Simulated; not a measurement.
Complexes with [SiH4] (SMILES), at minima found by a random search and relaxed with B3LYP-D3(BJ)/def2-TZVP or GFN2-xTB; rigid monomers, counterpoise for basis-set methods; #1 marks a second minimum.

Comparison levels: MP2/CBS(aug-cc-pV(D+d)Z, aug-cc-pV(T+d)Z) + ΔCCSD(T)/aug-cc-pV(D+d)Z for [SiH4] ··· C=C=C #1, [SiH4] ··· NC=O; MP2/CBS(aug-cc-pV(T+d)Z, aug-cc-pV(Q+d)Z) + ΔCCSD(T)/aug-cc-pV(T+d)Z for O ··· [SiH4] #1, Cl ··· [SiH4] #1. Frozen inner cores. CBS: X⁻³ on the correlation energy. It has limits of its own.

Codes: unnamed code, PySCF.

The interaction energy at the comparison level (kcal/mol): [SiH4] ··· C=C=C #1 -1.78; O ··· [SiH4] #1 -1.67; Cl ··· [SiH4] #1 -0.95; [SiH4] ··· NC=O -2.85.

Over this set, order CAM-B3LYP/def2-TZVPPD, SVWN5/def2-TZVPPD, CAM-B3LYP-D4/def2-TZVPPD, B3LYP/6-31G* by how close they come to the comparison level (mean absolute difference, smallest first), and give the mean signed difference. How rows were picked: at random from our runs on main-group systems up to Kr with small T1, no raised doubt and a triple-zeta or limit CCSD(T) value.

CAM-B3LYP-D4/def2-TZVPPD (0.090, signed 0.049 kcal/mol), CAM-B3LYP/def2-TZVPPD (1.126, signed 1.126 kcal/mol), SVWN5/def2-TZVPPD (1.233, signed -1.233 kcal/mol), B3LYP/6-31G* (2.001, signed 2.001 kcal/mol)
